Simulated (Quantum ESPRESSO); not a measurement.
```
CdY2Se4
1.0
    0.00000     5.86830     5.86830
    5.86830     0.00000     5.86830
    5.86830     5.86830     0.00000
Y Cd Se
4 2 8
Direct
  0.62500   0.12500   0.12500
  0.12500   0.12500   0.62500
  0.12500   0.62500   0.12500
  0.12500   0.12500   0.12500
  0.75000   0.75000   0.75000
  0.50000   0.50000   0.50000
  0.35541   0.88153   0.88153
  0.36847   0.36847   0.89459
  0.88153   0.35541   0.88153
  0.36847   0.36847   0.36847
  0.88153   0.88153   0.88153
  0.36847   0.89459   0.36847
  0.88153   0.88153   0.35541
  0.89459   0.36847   0.36847
```
Geometry: a computed entry of the Materials Project; it was not checked against measured cells. It is Y2CdSe4 in Fd-3m; whether this form has been observed was not checked. Stability against distortions was not tested. The run has no spin polarisation.

A lattice sum over point charges, one formal value an element (Y +3, Cd +2, Se -2), with no Sternheimer factor, costs far less than a self-consistent run. Taken along the main axis of each site's self-consistent tensor, it gives:

| site | V along that axis, point charges (a.u.) |
|---|---|
| Y (atoms 1, 2, 3, 4) | 0.012 |
| Se (atoms 7, 8, 9, 10, 11, 12, …) | 0.021 |

**Question.** How do the values of the PAW reconstruction of the field gradient on a scalar-relativistic PBE ground state (a modified build of Quantum ESPRESSO, JTH datasets) compare?

**Answer.** 
| site | Vzz, PAW (a.u.) | PAW over point charges |
|---|---|---|
| Y | 0.033 | 2.8 |
| Se | 1.414 | 68 |
  Cores are frozen. Y, Se had no test against all-electron runs.
